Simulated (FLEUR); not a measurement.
Worked example: self-consistent single point of CdF2 (Fm-3m, 3 atoms in the cell) in FLEUR.

Computed with LDA (Perdew-Zunger), all-electron FLAPW (FLEUR), scalar-relativistic valence in FLEUR.

```xyz
3
Lattice="0.0000 2.6950 2.6950 2.6950 0.0000 2.6950 2.6950 2.6950 0.0000" Properties=species:S:1:pos:R:3 pbc="T T T"
Cd     0.0000     0.0000     0.0000
F      1.3475     1.3475     1.3475
F      4.0425     4.0425     4.0425
```

Reference input (self-consistent single point, DFT, PBE, all-electron FLAPW (FLEUR), scalar-relativistic valence): Kmax = 4.1 1/bohr; GmaxXC = 16.4 1/bohr; xcFunctional = pbe; jspins = 1; l_soc = F; mode = hist; fermiSmearingEnergy = 0.00183747 Htr; mesh (inpgen div1-3) = 7 7 7; inpgen gamma flag = false; Gmax = 16.4 1/bohr; numbands = 0; maxIterBroyd = 99. This run's input differs from it in these lines:

```diff
@@ -15,2 +15,3 @@
 &comp jspins=1 /
+&exco xctyp='pz' /
 &kpt div1=7 div2=7 div3=7 /
@@ -27,3 +28,3 @@
       <coreElectrons ctail="T" frcor="F" kcrel="0" coretail_lmax="0"/>
-      <xcFunctional name="pbe" relativisticCorrections="F"/>
+      <xcFunctional name="pz" relativisticCorrections="F"/>
       <magnetism jspins="1"/>
```

Output, abridged:

```
 Iteration:     1   Distance:      15.47276454 me/bohr^3
 Iteration:     2   Distance:      13.40556723 me/bohr^3
 Iteration:     3   Distance:       6.79661354 me/bohr^3
 Iteration:     4   Distance:       5.44847286 me/bohr^3
 Iteration:     5   Distance:       2.98104911 me/bohr^3
   [... 6 lines left out ...]
 Iteration:    12   Distance:       0.00037075 me/bohr^3
 Iteration:    13   Distance:       0.00019181 me/bohr^3
 Iteration:    14   Distance:       0.00002457 me/bohr^3
 Iteration:    15   Distance:       0.00000057 me/bohr^3
 Run finished successfully
 Stop message:
   Structural relaxation: Done

[file out, last iteration]
             iter=     16
[...]
          total density-effective poten   -9.5122839754E+03
          total charge density-energy d   -1.6933372008E+02
 Updated energy parameters for spin:           1
[...]
 fermi energy and band-weighting factors:
    0.903697

[...]
FERMIE:
          first approx. to ef    (T=0)  :   0.054849 htr   (energy of the highest occ. eigenvalue)
          number of occ. states  (T=0)  :        320
          first approx. to seigv (T=0)  : -16.526474 htr
          sum of weights of occ. states :  16.000000
          sum of semicore charge        :   0.000000 e
FERHIS:  Fermi-Energy by histogram:
          bandgap                     :   0.108290 htr
   [... lines left out ...]
          charge neutrality (T=0)     :   0.000000    (zero if the highest occ. eigenvalue is "entirely" occupied)
 Direct bandgap for spin            1 :   0.12360608494685243       Htr
 ---->    free energy=                     -5789.7566213625 htr
   [... lines left out ...]
      extrapolation for T->0
 ---->    total electron energy=           -5789.7566213625 htr
 ***** TOTAL FORCES ON ATOMS *****
 TOTAL FORCE FOR ATOM TYPE=  1  X=  0.000   Y=  0.000   Z=  0.000
                       FX_TOT= 0.000000 FY_TOT= 0.000000 FZ_TOT= 0.000000
 TOTAL FORCE FOR ATOM TYPE=  2  X=  2.546   Y=  2.546   Z=  2.546
                       FX_TOT= 0.000000 FY_TOT= 0.000000 FZ_TOT= 0.000000
 Structural relaxation: Done
```

The run converged in 15 iterations. FLEUR gives forces in its relaxation mode, with a further iteration, so its stop message speaks of a relaxation. Against the reference run the gap on the mesh goes from 3.261 to 2.947 eV.

The starting cell has typed, rounded lattice constants, without a prior relaxation at this level. Values depend on the basis (sphere radii, cutoffs, local orbitals), which need not be converged.

Cost on one core of a shared machine: roughly 40 s.
